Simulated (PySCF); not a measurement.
Gas-phase reaction: 2 MoO2(OH)2 + 2 O = Mo2O6 + 2 H2O2

Method: PySCF energies plus ideal-gas RRHO corrections (1 bar). † marks an energy on the PBE0/def2-TZVP geometry and frequencies; other levels use their own. Open shells (unrestricted): O (multiplicity 3); the rest are closed-shell singlets. Spin-orbit splitting is ignored; it lowers the true energy and changes the entropy of O. Mo: scalar-relativistic def2 core potential, no spin-orbit coupling.

HF/def2-TZVP† gives ΔH°(298 K) = 331 kJ.

What do PBE0/def2-QZVP†, PBE0/def2-SVP†, PBE0/def2-TZVP give?

PBE0/def2-QZVP†: -166 kJ; PBE0/def2-SVP†: -141 kJ; PBE0/def2-TZVP: -159 kJ. For scale, ΔH°(298 K) is 331 kJ at this level, -170 kJ at ωB97M-V/def2-TZVP†, and runs from -873 to 331 kJ over the 17 levels computed.
